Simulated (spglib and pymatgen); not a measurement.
# Sr(NdSe₂)₂ in I-42d

Space group I-42d (No. 122); a = b = 9.0516 Å, c = 9.0397 Å, α = β = γ = 90.00°

| atom | site | symmetry | x | y | z |
|---|---|---|---|---|---|
| Sr | 4b | -4.. | 0.0000 | 0.0000 | 0.5000 |
| Nd | 8d | .2. | 0.2500 | 0.3733 | 0.3750 |
| Se | 16e | 1 | 0.1741 | 0.0751 | 0.1916 |

**Question.** Do the factor-group analysis of the Γ-point phonons.

**Answer.** Point group -42m, 14 atoms in the primitive cell, 42 modes. Γ = 4A1 + 5A2 + 5B1 + 6B2 + 11E. Acoustic: B2 + E. IR active: 5B2 + 10E. Raman active: 4A1 + 5B1 + 5B2 + 10E. Silent: 5A2. (Labels as in phonopy's character tables, standard setting.)

Coordinates from mp-39033 of the Materials Project (computed, not measured). (spglib and pymatgen; tolerance 0.01 Å.)
